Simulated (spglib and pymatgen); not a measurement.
Space group R-3m, hexagonal axes (No. 166); a = 8.871 Å, b = 8.871 Å, c = 12.946 Å, α = 90.00°, β = 90.00°, γ = 120.00°

| atom | site | symmetry | x | y | z |
|---|---|---|---|---|---|
| Y | 6c | 3m | 0.0000 | 0.0000 | 0.3358 |
| Zn | 18h | .m | 0.0076 | 0.5038 | 0.1535 |
| Zn | 6c | 3m | 0.0000 | 0.0000 | 0.0994 |
| Zn | 9d | .2/m | 0.5000 | 0.5000 | 0.5000 |
| Zn | 18f | .2 | 0.0000 | 0.2957 | 0.0000 |

How many optical modes are there at Γ, of which symmetry, and which show in IR and Raman spectra?

Point group -3m, 19 atoms in the primitive cell, 57 modes. Γ = 5A1g + 3A2g + 8Eg + 3A1u + 8A2u + 11Eu. Acoustic: A2u + Eu. IR active: 7A2u + 10Eu. Raman active: 5A1g + 8Eg. Silent: 3A2g + 3A1u. (Labels as in phonopy's character tables, standard setting.)

Coordinates from mp-17639 of the Materials Project (computed, not measured). (spglib and pymatgen; tolerance 0.01 Å.)
